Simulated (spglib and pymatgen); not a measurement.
## HoAgSe2 in P2₁2₁2₁

Space group P2₁2₁2₁ (No. 19); a = 4.2124 Å, b = 6.8057 Å, c = 13.7089 Å, α = 90.00°, β = 90.00°, γ = 90.00°

| atom | site | symmetry | x | y | z |
|---|---|---|---|---|---|
| Ho | 4a | 1 | 0.2257 | 0.2069 | 0.6278 |
| Ag | 4a | 1 | 0.4943 | 0.2923 | 0.1256 |
| Se | 4a | 1 | 0.2312 | 0.4890 | 0.4736 |
| Se | 4a | 1 | 0.2266 | 0.0878 | 0.2741 |

Q: Decompose the zone-centre vibrations into irreducible representations and say which are IR or Raman active.

A: Point group 222, 16 atoms in the primitive cell, 48 modes. Γ = 12A + 12B1 + 12B2 + 12B3. Acoustic: B1 + B2 + B3. IR active: 11B1 + 11B2 + 11B3. Raman active: 12A + 11B1 + 11B2 + 11B3. Silent: none. (Labels as in phonopy's character tables, standard setting.)

Q: Which tensor components does the point group allow?

A: 
| Item | Value |
|---|---|
| Point group | 222 |
| Centre of inversion | no |
| Chiral (Sohncke) group | yes |
| Spontaneous polarisation | forbidden |
| Dielectric tensor | 3 independent; non-zero ε11, ε22, ε33 |
| Piezoelectric tensor | 3 independent; non-zero d14, d25, d36 |
| Elastic tensor | 9 independent; non-zero C11, C12, C13, C22, C23, C33, C44, C55, C66 |

(Cartesian frame: a along x, b in the xy plane; Voigt indices.)

Structure: Materials Project mp-12955, relaxed with DFT. (spglib and pymatgen; tolerance 0.01 Å.)
